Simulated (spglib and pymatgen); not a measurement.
Space group Cmcm (No. 63); a = 13.0392 Å, b = 7.5649 Å, c = 9.5352 Å, α = 90.00°, β = 90.00°, γ = 90.00°

```json
[
 {"atom": "Sm", "site": "8g", "symmetry": "..m", "x": "0.1644", "y": "0.1664", "z": "0.2500"},
 {"atom": "Ga", "site": "4c", "symmetry": "m2m", "x": "0.0000", "y": "0.1311", "z": "0.7500"},
 {"atom": "Ga", "site": "16h", "symmetry": "1", "x": "0.3338", "y": "0.3317", "z": "0.0773"},
 {"atom": "Ga", "site": "8f", "symmetry": "m..", "x": "0.0000", "y": "0.3345", "z": "0.0639"},
 {"atom": "Ga", "site": "8g", "symmetry": "..m", "x": "0.3974", "y": "0.0591", "z": "0.2500"},
 {"atom": "Ir", "site": "8e", "symmetry": "2..", "x": "0.3291", "y": "0.0000", "z": "0.0000"},
 {"atom": "Ir", "site": "4a", "symmetry": "2/m..", "x": "0.0000", "y": "0.0000", "z": "0.0000"}
]
```

**Question.** List the spots of the zero-order Laue zone for the beam along [1 -1 0].

**Answer.** one of each Friedel pair, out to 0.62 1/Å (kinematic intensities, thin crystal, no double diffraction; above 0.5 % of the strongest):

```csv
hkl,g (1/Å),d (Å),I (%)
002,0.210,4.768,5.6
220,0.306,3.272,1.0
221,0.323,3.095,3.2
2 2 -1,0.323,3.095,3.2
222,0.371,2.698,1.3
2 2 -2,0.371,2.698,1.3
004,0.419,2.384,62
223,0.439,2.280,2.3
2 2 -3,0.439,2.280,2.3
330,0.458,2.181,100
332,0.504,1.983,15
3 3 -2,0.504,1.983,15
225,0.607,1.648,1.8
2 2 -5,0.607,1.648,1.8
334,0.621,1.609,15
3 3 -4,0.621,1.609,15
```

Coordinates from mp-1208926 of the Materials Project (computed, not measured). By spglib and pymatgen, symprec 0.01 Å.
